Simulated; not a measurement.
**Quick settings and what they miss: Ti3Nb (P1, 4 atoms in the cell)**

Self-consistent single point.

```yaml
crystal:
  lattice:
    - [-1.97757, 1.97757, 4.49151]
    - [1.97757, -1.97757, 4.49151]
    - [1.97757, 1.97757, -4.49151]
  atoms:
    - { symbol: Ti, position: [0.75462, 0.25589, 0.50503] }
    - { symbol: Ti, position: [0.25162, 0.75769, 0.50766] }
    - { symbol: Ti, position: [0.49480, 0.50301, 0.99524] }
    - { symbol: Nb, position: [0.99896, 0.98341, 0.99207] }
```

Level of theory: LDA (PW92), default PAW files made with PBE (plane waves).

Base settings: basis.ecutwfc = 30.9 Ry; kpoints.mp_grid.grid = 7 7 9; hamiltonian.xc = lda; hamiltonian.pseudopotentials = {kind: paw} (the program's default PAW files); scf.occupations.method = cold; scf.occupations.width = 0.0037 Ry.

Tight run (finer mesh or higher cutoff; not a proven limit): basis.ecutwfc: 30.9 Ry → 43.4 Ry; kpoints.mp_grid.grid: 7 7 9 → 10 10 13; scf.convergence.dr2_threshold: default (1e-07 eV) → 1e-09 eV. It gave Fermi level (on the code's own zero) 14.09 eV; pressure -9.16 GPa; largest force (vector length) 0.451 eV/Å.

Quick runs, as changes from the base:
- A: the base itself
- B: basis.ecutwfc: 30.9 Ry → 18.4 Ry; kpoints.mp_grid.grid: 7 7 9 → 1 1 1
- C: basis.ecutwfc: 30.9 Ry → 18.4 Ry; kpoints.mp_grid.grid: 7 7 9 → 6 6 6
- D: basis.ecutwfc: 30.9 Ry → 24.6 Ry; kpoints.mp_grid.grid: 7 7 9 → 2 2 2
- E: basis.ecutwfc: 30.9 Ry → 15.4 Ry; kpoints.mp_grid.grid: 7 7 9 → 4 4 4; scf.occupations.method: cold → methfessel_paxton; scf.occupations.width: 0.0037 Ry → 0.0367 Ry; kpoints.mp_grid.shift: default → 0.5 0.5 0.5
- F: kpoints.mp_grid.grid: 7 7 9 → 4 4 4; scf.occupations.method: cold → fermi_dirac; scf.occupations.width: 0.0037 Ry → 0.02 Ry; kpoints.mp_grid.shift: default → 0.5 0.5 0.5; scf.convergence.dr2_threshold: default (1e-07 eV) → 0.001 eV

Energies are extrapolated to zero smearing width, which holds to low order in the width alone.

The count of work is k-points × plane waves × bands × iterations; it is no time. 

Pressures in the table are the program's without its Pulay estimate, at a fixed set of plane waves; the tight run's value above holds the estimate.

The starting cell comes from a database of computed structures (which also holds hypothetical and non-ambient phases and stackings), without a prior relaxation at this level. Its atoms were displaced at random from the sites of space group no. 139. Spin polarisation is off. In the base run, with a pressure of about -9 GPa the cell is away from its equilibrium volume at this level.

```csv
run,energy less tight (meV/atom),pressure less tight (GPa),largest miss in a force vector (eV/Å),count of work / tight
A,1.2,-0.03,0.015,0.15
B,-280.9,-80.39,0.898,0.00061
C,883.0,-48.48,0.086,0.040
D,92.0,-1.35,0.372,0.0053
E,3403.6,-139.01,0.255,0.011
F,-12.3,2.02,0.088,0.024
```

Among the runs at the tight run's level, the energy misses run from 1.2 to 3403.6 meV/atom.

Keys are those of the program.
